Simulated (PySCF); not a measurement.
Gas-phase reaction: CH2FCF3 + 6 CH3 → 2 CH2CF2 + 4 CH4

Computed with PySCF and rigid-rotor harmonic-oscillator thermochemistry at 1 bar. † marks an energy on the PBE0/def2-TZVP geometry and frequencies; other levels use their own. MP2 and CCSD(T) freeze the core. 6-31G* has spherical d functions here. Open shells (unrestricted): CH3 (multiplicity 2); the rest are closed-shell singlets. B3LYP is the form with VWN-RPA correlation. MP2 isn't extrapolated to the basis-set limit. CCSD(T) isn't extrapolated to the basis-set limit.

```tsv
level	ΔH°(298 K), kJ
B3LYP/def2-TZVP†	(withheld)
BLYP/def2-TZVP†	-962
CCSD(T)/def2-SVP†	(withheld)
HF/6-31G*	-578
HF/def2-TZVP†	(withheld)
MP2/def2-SVP†	-962
PBE/def2-SVP	-1015
PBE/def2-TZVP†	-989
PBE0/def2-QZVP†	-936
r2SCAN/def2-TZVP†	(withheld)
ωB97X-V/def2-TZVP†	-968
```

Question: Some entries are withheld; supply them.

Answer: 
- B3LYP/def2-TZVP†, ΔH°(298 K), kJ: -940
- CCSD(T)/def2-SVP†, ΔH°(298 K), kJ: -933
- HF/def2-TZVP†, ΔH°(298 K), kJ: -579
- r2SCAN/def2-TZVP†, ΔH°(298 K), kJ: -874
